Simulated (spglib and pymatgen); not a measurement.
GdP₅ structure problem

An unreduced description of a crystal follows.

```xyz
12
Lattice="0.0000 9.4560 0.0000 6.1369 -9.4560 -5.2636 -4.9845 0.0000 0.0000" Properties=species:S:1:pos:R:3 pbc="T T T"
Gd     0.5444    -4.7983    -2.7606
Gd     0.1397    -0.0703    -1.1828
P      4.0377    -3.2964    -4.8432
P      4.3619    -0.0703    -4.0743
P      4.0377    -6.3001    -4.8432
P     -1.2187     2.5747    -1.4576
P      2.4591    -4.7983    -5.1327
P      2.7833    -1.5722    -4.3637
P      1.9029    -2.1533    -2.4858
P      2.7833     1.4316    -4.3637
P     -1.2187     6.7408    -1.4576
P      1.9029     2.0128    -2.4858
```

Q: Determine the space group and list the independent atoms.

A: Monoclinic, point group 2/m, Pearson symbol mP12; the primitive cell holds 12 atoms. Sites, in one of the equivalent choices of origin:

Space group P2₁/m (No. 11); a = 4.984 Å, b = 9.456 Å, c = 5.388 Å, α = γ = 90.00°, β = 102.35°

```json
[
 {"atom": "Gd", "site": "2e", "symmetry": "m", "x": "0.0060", "y": "0.7500", "z": "0.3501"},
 {"atom": "P", "site": "4f", "symmetry": "1", "x": "0.3847", "y": "0.0912", "z": "0.0455"},
 {"atom": "P", "site": "4f", "symmetry": "1", "x": "0.2905", "y": "0.0297", "z": "0.4023"},
 {"atom": "P", "site": "2e", "symmetry": "m", "x": "0.7141", "y": "0.2500", "z": "0.1005"}
]
```

Coordinates from mp-680742 of the Materials Project (computed, not measured). Worked out with spglib and pymatgen to 0.01 Å.
